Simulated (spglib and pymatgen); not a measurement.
```cif
data_Ba21Ca6Mn9O60V6
_chemical_formula_sum 'Ba21 Ca6 Mn9 V6 O60'
_space_group_name_H-M_alt 'R-3m :H'
_space_group_IT_number 166
_space_group_name_Hall '-R 3 2"'
_cell_length_a 5.91386
_cell_length_b 5.91386
_cell_length_c 52.11177
_cell_angle_alpha 90.000
_cell_angle_beta 90.000
_cell_angle_gamma 120.000
loop_
_atom_site_label
_atom_site_type_symbol
_atom_site_symmetry_multiplicity
_atom_site_Wyckoff_symbol
_atom_site_fract_x
_atom_site_fract_y
_atom_site_fract_z
_atom_site_occupancy
Ba1 Ba 6 c 0.00000 0.00000 0.38838 1
Ba2 Ba 6 c 0.00000 0.00000 0.14594 1
Ba3 Ba 3 a 0.00000 0.00000 0.00000 1
Ba4 Ba 6 c 0.00000 0.00000 0.22614 1
Ca1 Ca 6 c 0.00000 0.00000 0.07459 1
Mn1 Mn 6 c 0.00000 0.00000 0.45052 1
Mn2 Mn 3 b 0.00000 0.00000 0.50000 1
V1 V 6 c 0.00000 0.00000 0.30294 1
O1 O 18 h 0.04161 0.52081 0.14339 1
O2 O 18 h 0.18047 0.36094 0.09764 1
O3 O 6 c 0.00000 0.00000 0.33568 1
O4 O 18 h 0.34751 0.17376 0.04199 1
```

Decompose the zone-centre vibrations into irreducible representations and say which are IR or Raman active.

Point group -3m, 34 atoms in the primitive cell, 102 modes. Γ = 13A1g + 3A2g + 16Eg + 3A1u + 15A2u + 18Eu. Acoustic: A2u + Eu. IR active: 14A2u + 17Eu. Raman active: 13A1g + 16Eg. Silent: 3A2g + 3A1u. (Labels as in phonopy's character tables, standard setting.)

Coordinates from mp-560912 of the Materials Project (computed, not measured). Worked out with spglib and pymatgen to 0.01 Å.
